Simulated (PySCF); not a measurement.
C₇H₁₁O₂ (SMILES CC(C)(C)C(O)=C[C]=O), doublet, geometry from GFN2-xTB; DF-PBE0/6-31G* (PySCF).

PySCF was given this input:
```python
from pyscf import gto, scf, dft

mol = gto.Mole()
mol.atom = '''
    C    -2.16952056   -0.96371238    0.07569488
    C    -1.25439969    0.27222208    0.18296405
    C    -1.54327689    1.00334319    1.50898963
    C    -1.58299122    1.21910886   -0.97253139
    C     0.18526337   -0.16518489    0.15311614
    O     0.63958026   -1.02179992    1.13698647
    C     1.13483401    0.21623438   -0.80453195
    C     2.39937829   -0.17981805   -0.82337117
    O     3.52317864   -0.50335577   -0.87960940
    H    -3.21338014   -0.65910296    0.09842768
    H    -1.98130486   -1.48850574   -0.85819613
    H    -2.00572333   -1.66105997    0.89543191
    H    -0.90692985    1.88084708    1.59864473
    H    -1.36368815    0.36446254    2.37198138
    H    -2.58227117    1.32346200    1.54023902
    H    -1.42368423    0.73250252   -1.93159492
    H    -0.97587916    2.11955417   -0.92186767
    H    -2.62843824    1.51399166   -0.91415755
    H    -0.08361825   -1.22081330    1.74040083
    H     0.84712260    0.88274860   -1.60030702
'''
mol.basis = '6-31g*'
mol.spin = 1
mol.verbose = 4
mol.build()

mf = dft.UKS(mol)
mf.xc = 'pbe0'
mf = mf.density_fit(auxbasis='def2-universal-jkfit')
mf.kernel()
```

What the program printed (banner, timings and long lists left out):

```
PySCF version 2.14.0

[INPUT] verbose = 4
[INPUT] num. atoms = 20
[INPUT] num. electrons = 69
[INPUT] charge = 0
[INPUT] spin (= nelec alpha-beta = 2S) = 1
[INPUT] symmetry False subgroup None
[INPUT] Mole.unit = angstrom
[INPUT] Symbol           X                Y                Z      unit          X                Y                Z       unit  Magmom
[...]
nuclear repulsion = 448.301712454383
number of shells = 76
number of NR pGTOs = 287
number of NR cGTOs = 148
basis = 6-31g*
ecp = {}

******** <class 'pyscf.df.df_jk.DFUKS'> ********
method = DFUKS
initial guess = minao
damping factor = 0
level_shift factor = 0
DIIS = <class 'pyscf.scf.diis.CDIIS'>
diis_start_cycle = 1
diis_space = 8
diis_damp = 0
SCF conv_tol = 1e-09
SCF conv_tol_grad = None
SCF max_cycles = 50
direct_scf = False
number electrons alpha = 35  beta = 34
XC library pyscf.dft.libxc version 7.1.2
    S. Lehtola, C. Steigemann, M. J. T. Oliveira, and M. A. L. Marques,  SoftwareX 7, 1–5 (2018)
XC functionals = pbe0
    C. Adamo and V. Barone,  J. Chem. Phys. 110, 6158 (1999)
    M. Ernzerhof and G. E. Scuseria,  J. Chem. Phys. 110, 5029 (1999)
radial grids:
    Treutler-Ahlrichs [JCP 102, 346 (1995); DOI:10.1063/1.469408] (M4) radial grids

becke partition: Becke, JCP 88, 2547 (1988); DOI:10.1063/1.454033
pruning grids: <function nwchem_prune>
grids dens level: 3
symmetrized grids: False
atomic radii adjust function: <function treutler_atomic_radii_adjust>
small_rho_cutoff = 0
Set gradient conv threshold to 3.16228e-05
tot grids = 234880
******** <class 'pyscf.df.df.DF'> ********
auxbasis = def2-universal-jkfit
init E= -424.405209383898

cycle= 1 E= -423.070932424442  delta_E= 1.33  |g|= 0.624  |ddm|= 3.04
cycle= 2 E= -422.754355498394  delta_E= 0.317  |g|= 1.11  |ddm|= 1.35
cycle= 3 E= -423.21548209521  delta_E= -0.461  |g|= 0.216  |ddm|= 0.934
cycle= 4 E= -423.23606955941  delta_E= -0.0206  |g|= 0.0489  |ddm|= 0.224
cycle= 5 E= -423.237090140751  delta_E= -0.00102  |g|= 0.0197  |ddm|= 0.0656
cycle= 6 E= -423.237312092698  delta_E= -0.000222  |g|= 0.00547  |ddm|= 0.0284
cycle= 7 E= -423.23734044044  delta_E= -2.83e-05  |g|= 0.00273  |ddm|= 0.00964
cycle= 8 E= -423.237347496638  delta_E= -7.06e-06  |g|= 0.00112  |ddm|= 0.0062
cycle= 9 E= -423.237348256845  delta_E= -7.6e-07  |g|= 0.000618  |ddm|= 0.00193
cycle= 10 E= -423.237348466246  delta_E= -2.09e-07  |g|= 0.00015  |ddm|= 0.000786
cycle= 11 E= -423.237348490988  delta_E= -2.47e-08  |g|= 8.04e-05  |ddm|= 0.000314
cycle= 12 E= -423.237348494705  delta_E= -3.72e-09  |g|= 4.8e-05  |ddm|= 0.000105
cycle= 13 E= -423.237348498051  delta_E= -3.35e-09  |g|= 1.64e-05  |ddm|= 0.000128
cycle= 14 E= -423.237348498406  delta_E= -3.56e-10  |g|= 1.12e-05  |ddm|= 4.13e-05
Extra cycle  E= -423.237348498337  delta_E= 6.91e-11  |g|= 2.04e-05  |ddm|= 2.64e-05
converged SCF energy = -423.237348498337  <S^2> = 0.76791564  2S+1 = 2.0178361
```
